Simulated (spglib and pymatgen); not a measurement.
**K₂MoO₄: one structure**

```yaml
crystal:
  lattice:
    - [6.16927, -3.01918, 0.00000]
    - [6.16927, 3.01918, 0.00000]
    - [-3.24295, 0.00000, 6.77029]
  atoms:
    - { symbol: K, position: [0.49067, 0.49067, 0.76538] }
    - { symbol: K, position: [0.50933, 0.50933, 0.23462] }
    - { symbol: K, position: [0.84480, 0.84480, 0.25108] }
    - { symbol: K, position: [0.15520, 0.15520, 0.74892] }
    - { symbol: Mo, position: [0.82430, 0.82430, 0.77403] }
    - { symbol: Mo, position: [0.17570, 0.17570, 0.22597] }
    - { symbol: O, position: [0.09630, 0.61884, 0.92457] }
    - { symbol: O, position: [0.90370, 0.38116, 0.07543] }
    - { symbol: O, position: [0.38116, 0.90370, 0.07543] }
    - { symbol: O, position: [0.61884, 0.09630, 0.92457] }
    - { symbol: O, position: [0.08794, 0.08794, 0.36048] }
    - { symbol: O, position: [0.91206, 0.91206, 0.63952] }
    - { symbol: O, position: [0.66787, 0.66787, 0.61789] }
    - { symbol: O, position: [0.33213, 0.33213, 0.38211] }
```

Question: Give the reciprocal lattice vectors (with 2π) and the volume of the Brillouin zone.

Answer: rows in 1/Å:
```
 0.5092  -1.0405   0.2439
 0.5092   1.0405   0.2439
 0.0000   0.0000   0.9281
```

Zone volume 0.9835 Å⁻³.

Question: Reduce the Γ-centred 6×6×6 Monkhorst–Pack mesh by symmetry and time reversal: how many points are left?

Answer: 68 of 216.

The structure is the DFT-relaxed one (GGA, GGA+U or r2SCAN) of Materials Project entry mp-18914. Worked out with spglib and pymatgen to 0.01 Å.
